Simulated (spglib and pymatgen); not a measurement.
**CrAsRh: one structure**

The cell below is in an arbitrary setting: basis, origin, orientation and order of atoms are not standard.

```yaml
crystal:
  lattice:
    - [-3.25241, -5.63333, -3.73769]
    - [0.00000, 0.00000, 3.73769]
    - [-6.50481, 0.00000, -3.73769]
  atoms:
    - { symbol: As, position: [0.24914, 0.59417, 0.01274] }
    - { symbol: As, position: [0.91581, 0.42750, 0.67940] }
    - { symbol: As, position: [0.58247, 0.76084, 0.34607] }
    - { symbol: Cr, position: [0.65665, 0.00168, 0.01274] }
    - { symbol: Cr, position: [0.24914, 0.18666, 0.60523] }
    - { symbol: Cr, position: [0.84163, 0.59417, 0.42025] }
    - { symbol: Rh, position: [0.99432, 0.83935, 0.01274] }
    - { symbol: Rh, position: [0.24914, 0.34899, 0.26756] }
    - { symbol: Rh, position: [0.50396, 0.09417, 0.75792] }
```

Task: Reduce this cell to its standard setting and name the space group.

Result: Hexagonal, point group -6m2, Pearson symbol hP9; the primitive cell holds 9 atoms. Sites, in one of the equivalent choices of origin:

Space group P-62m (No. 189); a = b = 6.5048 Å, c = 3.7377 Å, α = β = 90.00°, γ = 120.00°

```tsv
atom	site	symmetry	x	y	z
Cr	3g	m2m	0.5925	0.5925	0.5000
As	2c	-6..	0.3333	0.6667	0.0000
As	1b	-62m	0.0000	0.0000	0.5000
Rh	3f	m2m	0.2548	0.2548	0.0000
```

Coordinates from mp-15683 of the Materials Project (computed, not measured). By spglib and pymatgen, symprec 0.01 Å.
